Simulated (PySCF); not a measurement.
Gas-phase reaction: 3 H₃SiGeH₃ ⇌ Ge₃H₈ + 3 SiH₃ + H

Method: PySCF energies plus ideal-gas RRHO corrections (1 bar). † marks an energy on the PBE0/def2-TZVP geometry and frequencies; other levels use their own. MP2 freezes the core. 6-31G* has spherical d functions here. Open shells (unrestricted): SiH₃ (multiplicity 2), H (multiplicity 2); the rest are closed-shell singlets. Ge: all electrons, no relativistic terms. MP2 isn't extrapolated to the basis-set limit; its ΔH°(298 K) is 623.6 kJ in def2-SVP and 653.1 kJ in def2-TZVPP. The harmonic model lacks anharmonicity and excited electronic states, which grow with temperature; levels with a mode under 35 cm⁻¹ are left out. Internal rotation in H₃SiGeH₃, Ge₃H₈ is treated as a harmonic vibration of one conformer, which makes the entropy rough.

```tsv
level	ΔE electronic, kJ	ΔH°(298 K), kJ	ΔS°(298 K), J/K	ΔG°(800 K), kJ
BLYP/def2-TZVP†	672	641	274	419
HF/6-31G*	543	510	277	285
HF/def2-TZVP†	535	504	274	283
MP2/def2-SVP†	654	624	274	402
PBE0/def2-SVP†	686	655	274	433
PBE0/def2-TZVP	685	654	274	433
LDA/def2-TZVP†	769	738	274	516
ωB97M-V/def2-TZVP†	723	692	274	470
```
ΔH° is lowest at HF/def2-TZVP† and highest at LDA/def2-TZVP†. No reference value is set beside these.
